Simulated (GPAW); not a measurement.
**How ZnBi absorbs and reflects light**

Aim: the dielectric function of ZnBi, and the optical constants that follow from it.

Program: GPAW 26.7.0. Level of theory: DFT, LDA, plane-wave PAW (GPAW data sets), scalar-relativistic, RPA, optical limit. Results are calculated unless marked as measured.

Report form: the programs' logs are mostly left out.

### 1. The starting structure

Symmetry: P6_3mc, No. 186, hexagonal system. Conventional cell: a = 4.576 Å, b = 4.576 Å, c = 7.377 Å, α = 90.00°, β = 90.00°, γ = 120.00°. Bi has 4 Zn at 2.78 to 2.82 Å nearest. Nearest to Zn lie 4 Bi at 2.78 to 2.82 Å. Farther neighbours are not listed.

Structure file:

```cif
data_structure
_symmetry_space_group_name_H-M 'P 1'
_symmetry_Int_Tables_number 1
_cell_length_a 4.5760
_cell_length_b 4.5760
_cell_length_c 7.3770
_cell_angle_alpha 90.000
_cell_angle_beta 90.000
_cell_angle_gamma 120.000
_cell_volume 133.78
loop_
_atom_site_label
_atom_site_type_symbol
_atom_site_fract_x
_atom_site_fract_y
_atom_site_fract_z
_atom_site_occupancy
Bi1 Bi 0.66667 0.33333 0.88200 1
Bi2 Bi 0.33333 0.66667 0.38200 1
Zn3 Zn 0.66667 0.33333 0.50000 1
Zn4 Zn 0.33333 0.66667 0.00000 1
```

### 2. Ground state

First the ground state: is it a metal or has it a gap?

This step: DFT, LDA, plane-wave PAW (GPAW data sets), scalar-relativistic, ground state (GPAW 26.7.0).

The input, gs.py:

```python
from ase import Atoms
from ase.dft.bandgap import bandgap
from gpaw import GPAW, PW, FermiDirac

atoms = Atoms(['Bi', 'Bi', 'Zn', 'Zn'],
              cell=[[4.575999999990, 0.000000000000, 0.000000000000],
                    [-2.287999999995, 3.962932247709, 0.000000000000],
                    [0.000000000000, 0.000000000000, 7.377000000000]],
              scaled_positions=[[0.666666666667, 0.333333333333, 0.882000000000],
                                [0.333333333333, 0.666666666667, 0.382000000000],
                                [0.666666666667, 0.333333333333, 0.500000000000],
                                [0.333333333333, 0.666666666667, 0.000000000000]],
              pbc=[True, True, True])
atoms.calc = GPAW(mode=PW(400), xc='LDA', kpts={'size': (6, 6, 3), 'gamma': True},
                  occupations=FermiDirac(0.05), maxiter=150, txt='gs.txt')
print('energy (eV)', atoms.get_potential_energy())
print('Fermi level (eV)', atoms.calc.get_fermi_level())
print('valence electrons', atoms.calc.get_number_of_electrons())
print('gap (eV)', bandgap(atoms.calc, output=None)[0])
print('direct gap (eV)', bandgap(atoms.calc, direct=True, output=None)[0])
atoms.calc.write('gs.gpw')
```

Run with:

```bash
$ OMP_NUM_THREADS=1 python gs.py
```

Wall time 42 s (1 thread of Arm Neoverse V1, shared host); peak memory 0.19 GiB.

Numbers from this step:

* energy: -12.98 eV
* Fermi energy: 2.799 eV
* electrons: 54

There are states at the Fermi level within the smearing, so the occupations stay smeared and the carriers get a Drude term.

### 3. Bands for the response

At the fixed density, many empty bands are solved on the mesh of the response, since the spectrum sums over them.

This step: DFT, LDA, plane-wave PAW (GPAW data sets), scalar-relativistic, bands at fixed density (GPAW 26.7.0).

The input, nscf.py:

```python
from ase.dft.bandgap import bandgap
from gpaw import GPAW, FermiDirac

calc = GPAW('gs.gpw').fixed_density(kpts={'size': (12, 12, 6), 'gamma': True}, nbands=95, convergence={'bands': 89},
                                    occupations=FermiDirac(0.05), txt='nscf.txt')
print('gap (eV)', bandgap(calc, output=None)[0])
print('direct gap (eV)', bandgap(calc, direct=True, output=None)[0])
print('top band over the Fermi level (eV)', min(calc.get_eigenvalues(kpt=k)[88] for k in range(len(calc.get_ibz_k_points()))) - calc.get_fermi_level())
calc.write('full.gpw', mode='all')
```

Run with:

```bash
$ OMP_NUM_THREADS=1 python nscf.py
```

The job ended after 18 min (1 thread; peak memory 0.6 GiB).

### 4. Dielectric function, RPA

Local fields let the induced charge screen the field inside the cell, which as a rule lowers ε, most along directions where the density is uneven.

This step: DFT, LDA, plane-wave PAW (GPAW data sets), scalar-relativistic, RPA, optical limit (GPAW 26.7.0).

The input, df.py:

```python
from gpaw.response.df import DielectricFunction

df = DielectricFunction('full.gpw', frequencies={'type': 'nonlinear', 'domega0': 0.03, 'omega2': 8},
                        ecut=30,
                        eta=0.15,
                        nbands=89,
                        rate=0.03,
                        txt='df.txt')
for direction in ['x', 'z']:
    df.get_dielectric_function(xc='RPA', direction=direction, filename=f'df_{direction}.csv')
```

Run with:

```bash
$ OMP_NUM_THREADS=1 python df.py
```

The job ended after 2.8 min (1 thread; peak memory 0.35 GiB).

This step gave:

| Quantity | Value |
| --- | --- |
| centre of weight of the strongest loss peak in the window | 12.53 eV |

Some rows of df_x.csv (energy; Re and Im without local fields; Re and Im with them):

```text
0.000000, 17523.744050, 0.000001, 17522.380616, 0.000001
0.555532, -43.279497, 24.132499, -44.475818, 23.694392
1.143969, -3.376323, 6.342450, -4.622944, 6.068379
1.768324, 6.628965, 6.269652, 5.045882, 5.730206
2.431988, 11.184398, 12.639912, 9.375022, 10.847298
3.138794, 0.484054, 17.102408, 0.772639, 14.804296
3.893091, -4.520133, 8.954269, -4.095117, 8.251466
4.699832, -3.095369, 6.620691, -2.608812, 5.714775
5.564682, -2.746123, 3.875249, -2.378005, 3.341217
6.494155, -2.535993, 2.649099, -2.063300, 2.433997
7.495775, -1.993353, 1.594420, -1.719041, 1.593516
8.578281, -1.066009, 1.085935, -0.844830, 0.996416
9.751884, -0.633300, 0.705836, -0.547784, 0.688907
11.028587, -0.352337, 0.675094, -0.155693, 0.645484
12.422601, 0.007683, 0.431326, 0.070308, 0.377880
13.950874, 0.152487, 0.359197, 0.264273, 0.338264
15.633783, 0.353958, 0.314906, 0.450614, 0.270936
17.496047, 0.452331, 0.233853, 0.548364, 0.227304
19.567954, 0.550779, 0.157741, 0.611759, 0.170142
```

Sum at mesh points, not converged in k. The Im ε by photon energy; read off at these points:

| photon energy (eV) | E ∥ x | E ∥ z |
| --- | --- | --- |
| 0.50 | 27.9 | 15.2 |
| 1.00 | 7.49 | 3.07 |
| 1.50 | 5.06 | 4.97 |
| 2.00 | 6.89 | 9.32 |
| 2.50 | 12.4 | 10.8 |
| 2.74 | 16.8 | 16.5 |
| 3.00 | 14.7 | 17.1 |
| 3.50 | 10.7 | 7.10 |
| 4.00 | 7.12 | 5.16 |
| 4.50 | 6.06 | 6.65 |
| 5.00 | 5.13 | 6.46 |
| 5.50 | 3.34 | 3.32 |
| 6.00 | 3.19 | 3.12 |
| 6.50 | 2.42 | 2.46 |
| 7.00 | 2.25 | 1.61 |
| 7.50 | 1.59 | 1.59 |
| 8.00 | 1.08 | 1.10 |
| 8.50 | 0.986 | 0.791 |
| 9.00 | 0.879 | 0.758 |
| 9.50 | 0.802 | 0.758 |
| 10.00 | 0.565 | 0.608 |
| 10.50 | 0.580 | 0.682 |
| 11.00 | 0.661 | 0.757 |
| 11.50 | 0.547 | 0.625 |
| 12.00 | 0.471 | 0.548 |
| 12.50 | 0.375 | 0.433 |
| 13.00 | 0.354 | 0.359 |
| 13.50 | 0.366 | 0.375 |
| 14.00 | 0.333 | 0.358 |
| 14.50 | 0.284 | 0.284 |
| 15.00 | 0.279 | 0.299 |
| 15.50 | 0.276 | 0.312 |
| 16.00 | 0.273 | 0.280 |
| 16.50 | 0.269 | 0.251 |
| 17.00 | 0.253 | 0.277 |
| 17.50 | 0.227 | 0.216 |
| 18.00 | 0.237 | 0.193 |
| 18.50 | 0.240 | 0.218 |
| 19.00 | 0.210 | 0.195 |
| 19.50 | 0.174 | 0.186 |

Values under 1 per cm are given as 1; sum at mesh points, not converged in k. Absorption coefficient against photon energy:

| photon energy (eV) | E ∥ x (1/cm) | E ∥ z (1/cm) |
| --- | --- | --- |
| 0.492 | 3.8e5 | 4.0e5 |
| 1.010 | 3.2e5 | 2.7e5 |
| 1.486 | 2.0e5 | 1.7e5 |
| 1.985 | 2.2e5 | 2.5e5 |
| 2.508 | 4.5e5 | 4.3e5 |
| 3.018 | 8.0e5 | 9.1e5 |
| 3.510 | 9.9e5 | 9.0e5 |
| 3.980 | 1.0e6 | 7.7e5 |
| 4.516 | 9.8e5 | 9.3e5 |
| 4.981 | 1.1e6 | 1.2e6 |
| 5.515 | 1.0e6 | 1.1e6 |
| 6.021 | 1.1e6 | 9.9e5 |
| 6.494 | 1.1e6 | 1.1e6 |
| 6.985 | 1.0e6 | 1.0e6 |
| 7.496 | 1.1e6 | 1.0e6 |
| 8.026 | 1.0e6 | 9.9e5 |
| 8.516 | 9.0e5 | 8.4e5 |
| 9.023 | 8.8e5 | 7.3e5 |
| 9.483 | 8.5e5 | 7.6e5 |
| 10.026 | 7.5e5 | 6.5e5 |
| 10.519 | 6.4e5 | 6.1e5 |
| 11.029 | 7.2e5 | 7.0e5 |
| 11.479 | 6.8e5 | 6.6e5 |
| 12.023 | 6.2e5 | 6.3e5 |
| 12.504 | 4.9e5 | 5.4e5 |
| 13.000 | 4.2e5 | 4.4e5 |
| 13.512 | 4.2e5 | 4.2e5 |
| 14.040 | 3.9e5 | 4.1e5 |
| 14.493 | 3.3e5 | 3.3e5 |
| 14.960 | 3.2e5 | 3.2e5 |
| 15.536 | 3.1e5 | 3.5e5 |
| 16.031 | 3.1e5 | 3.2e5 |
| 16.541 | 3.1e5 | 2.9e5 |
| 16.959 | 3.0e5 | 3.2e5 |
| 17.496 | 2.7e5 | 2.6e5 |
| 18.049 | 2.8e5 | 2.3e5 |
| 18.504 | 2.9e5 | 2.6e5 |
| 18.969 | 2.6e5 | 2.4e5 |
| 19.447 | 2.2e5 | 2.3e5 |

Sum at mesh points, not converged in k. The Im ε, E ∥ x by photon energy; read off at these points:

| photon energy (eV) | without local fields | with local fields |
| --- | --- | --- |
| 0.50 | 28.3 | 27.9 |
| 1.00 | 7.81 | 7.49 |
| 1.50 | 5.43 | 5.06 |
| 2.00 | 7.78 | 6.89 |
| 2.50 | 14.5 | 12.4 |
| 2.74 | 19.4 | 16.8 |
| 3.00 | 16.8 | 14.7 |
| 3.50 | 11.7 | 10.7 |
| 4.00 | 7.78 | 7.12 |
| 4.50 | 7.04 | 6.06 |
| 5.00 | 5.82 | 5.13 |
| 5.50 | 3.84 | 3.34 |
| 6.00 | 3.52 | 3.19 |
| 6.50 | 2.64 | 2.42 |
| 7.00 | 2.47 | 2.25 |
| 7.50 | 1.59 | 1.59 |
| 8.00 | 1.14 | 1.08 |
| 8.50 | 1.09 | 0.986 |
| 9.00 | 0.922 | 0.879 |
| 9.50 | 0.832 | 0.802 |
| 10.00 | 0.629 | 0.565 |
| 10.50 | 0.776 | 0.580 |
| 11.00 | 0.697 | 0.661 |
| 11.50 | 0.553 | 0.547 |
| 12.00 | 0.485 | 0.471 |
| 12.50 | 0.435 | 0.375 |
| 13.00 | 0.458 | 0.354 |
| 13.50 | 0.437 | 0.366 |
| 14.00 | 0.357 | 0.333 |
| 14.50 | 0.333 | 0.284 |
| 15.00 | 0.319 | 0.279 |
| 15.50 | 0.314 | 0.276 |
| 16.00 | 0.315 | 0.273 |
| 16.50 | 0.289 | 0.269 |
| 17.00 | 0.257 | 0.253 |
| 17.50 | 0.234 | 0.227 |
| 18.00 | 0.241 | 0.237 |
| 18.50 | 0.231 | 0.240 |
| 19.00 | 0.192 | 0.210 |
| 19.50 | 0.158 | 0.174 |

The loss function −Im 1/ε at q → 0 has structure finer than the step of the table below, so its rows give means over 0.5 eV, whole bins alone (the curve runs from 0.305 to 19.9 eV). Peaks (eV: height): E ∥ x 12.34: 2.60; E ∥ z 10.17: 1.68, 12.75: 2.32.

Sum at mesh points, not converged in k. Table of loss function −Im 1/ε at q → 0 by energy loss; means over each step:

| energy loss (eV) | E ∥ x | E ∥ z |
| --- | --- | --- |
| 1.0 | 0.0668 | 0.105 |
| 1.5 | 0.151 | 0.135 |
| 2.0 | 0.0695 | 0.0522 |
| 2.5 | 0.0536 | 0.0623 |
| 3.0 | 0.0646 | 0.0586 |
| 3.5 | 0.0796 | 0.0967 |
| 4.0 | 0.111 | 0.171 |
| 4.5 | 0.142 | 0.153 |
| 5.0 | 0.146 | 0.129 |
| 5.5 | 0.183 | 0.178 |
| 6.0 | 0.209 | 0.239 |
| 6.5 | 0.245 | 0.218 |
| 7.0 | 0.292 | 0.293 |
| 7.5 | 0.286 | 0.364 |
| 8.0 | 0.372 | 0.394 |
| 8.5 | 0.559 | 0.625 |
| 9.0 | 0.681 | 0.961 |
| 9.5 | 0.823 | 1.06 |
| 10.0 | 1.17 | 1.50 |
| 10.5 | 1.61 | 1.48 |
| 11.0 | 1.49 | 1.36 |
| 11.5 | 1.76 | 1.60 |
| 12.0 | 2.16 | 1.83 |
| 12.5 | 2.54 | 2.22 |
| 13.0 | 2.16 | 2.15 |
| 13.5 | 1.85 | 1.75 |
| 14.0 | 1.79 | 1.68 |
| 14.5 | 1.47 | 1.38 |
| 15.0 | 1.19 | 1.07 |
| 15.5 | 1.02 | 1.05 |
| 16.0 | 0.902 | 0.955 |
| 16.5 | 0.847 | 0.802 |
| 17.0 | 0.768 | 0.777 |
| 17.5 | 0.646 | 0.674 |
| 18.0 | 0.598 | 0.510 |
| 18.5 | 0.606 | 0.510 |
| 19.0 | 0.558 | 0.476 |
| 19.5 | 0.444 | 0.417 |

Sum at mesh points, not converged in k. Table of reflectivity at normal incidence by photon energy; read off at these points:

| photon energy (eV) | E ∥ x (%) | E ∥ z (%) |
| --- | --- | --- |
| 0.50 | 88.5 | 94.2 |
| 1.00 | 68.7 | 76.8 |
| 1.50 | 25.0 | 23.6 |
| 2.00 | 31.1 | 36.7 |
| 2.50 | 40.3 | 37.5 |
| 3.00 | 47.3 | 51.6 |
| 3.34 | 54.4 | 59.9 |
| 3.38 | 54.6 | 59.6 |
| 3.50 | 53.1 | 54.8 |
| 4.00 | 52.3 | 39.9 |
| 4.50 | 45.4 | 40.5 |
| 5.00 | 47.6 | 49.9 |
| 5.17 | 50.0 | 53.5 |
| 5.32 | 51.9 | 52.4 |
| 5.50 | 48.3 | 51.1 |
| 6.00 | 47.4 | 40.5 |
| 6.50 | 47.2 | 50.1 |
| 7.00 | 41.7 | 49.8 |
| 7.50 | 49.9 | 43.8 |
| 7.85 | 51.9 | 47.5 |
| 8.00 | 51.6 | 50.3 |
| 8.50 | 41.9 | 45.1 |
| 9.00 | 40.3 | 32.9 |
| 9.50 | 37.2 | 32.0 |
| 10.00 | 39.0 | 27.1 |
| 10.50 | 24.7 | 17.1 |
| 11.00 | 24.1 | 18.1 |
| 11.50 | 24.5 | 19.2 |
| 12.00 | 22.8 | 18.9 |
| 12.50 | 17.7 | 17.3 |
| 13.00 | 12.2 | 12.7 |
| 13.50 | 9.93 | 9.15 |
| 14.00 | 9.40 | 8.65 |
| 14.50 | 7.18 | 6.61 |
| 15.00 | 5.65 | 4.70 |
| 15.50 | 4.66 | 4.73 |
| 16.00 | 3.85 | 4.19 |
| 16.50 | 3.60 | 3.41 |
| 17.00 | 3.30 | 3.18 |
| 17.50 | 2.65 | 2.95 |
| 18.00 | 2.21 | 2.01 |
| 18.50 | 2.24 | 1.85 |
| 19.00 | 2.23 | 1.83 |
| 19.50 | 1.82 | 1.49 |

Optical constants at common wavelengths, from n + ik = √ε:

| wavelength (nm) | n x | k x | R (%) x | 1/α x | n z | k z | R (%) z | 1/α z |
| --- | --- | --- | --- | --- | --- | --- | --- | --- |
| 1550 | 1.12 | 4.513 | 82.0 | 27 nm | 0.51 | 4.307 | 90.2 | 29 nm |
| 1064 | 1.25 | 2.368 | 53.1 | 36 nm | 1.02 | 1.554 | 37.3 | 55 nm |
| 633 | 2.97 | 1.059 | 29.6 | 48 nm | 3.48 | 1.140 | 34.8 | 44 nm |
| 532 | 3.27 | 1.487 | 36.0 | 28 nm | 3.02 | 1.911 | 39.0 | 22 nm |
| 405 | 2.77 | 2.597 | 47.1 | 12 nm | 2.72 | 3.068 | 53.2 | 11 nm |
| 248 | 1.22 | 2.095 | 47.5 | 9.4 nm | 1.39 | 2.319 | 49.8 | 8.5 nm |
| 193 | 0.77 | 1.640 | 46.9 | 9.4 nm | 0.78 | 1.728 | 49.3 | 8.9 nm |

In reflection the computed colour is faintly blue: x = 0.292, y = 0.304, luminous reflectivity 37 %.

### 5. Outcome

| Property | Result |
| --- | --- |
| centre of weight of the strongest loss peak in the window, first axis | 12.5 eV |

In words: At this level (LDA, RPA) ZnBi is a metal. The mesh is too coarse to trust the carriers' weight, the reflectivity or the colour to better than tens of per cent. In reflection the computed colour is faintly blue: x = 0.292, y = 0.304, luminous reflectivity 37 %. The carriers' damping of 0.03 eV is typed, not computed; it shapes the response at the lowest energies. Spin-orbit coupling is left out although heavy atoms are present. In this version of GPAW the matrix elements of the optical limit are incomplete, which can lower ε − 1 by up to a tenth where first-row anions or d states rule, and shift it by more in d metals. GPAW's carrier term has the form −ωp²/(ω + i·rate)², which damps like twice the rate and fails at low energy, so the curves leave the lowest energies out. The sum runs over mesh points 0.14 Å⁻¹ apart with no interpolation, so peaks are partly noise of the mesh, and the Drude plasma energy, a sum over the Fermi surface, isn't converged.

[Machine, clock and banner lines and Python warnings are left out of the logs.]

[Logs are printed without paths, hosts, clocks, repeated set-up lines and the standing remarks that a program may print on its own settings, such as how far it seeks lower states.]

[Hosts, paths, dates, database ids (printed as entryN), source tags and the programs' standing remarks are cut or masked in the printed files.]
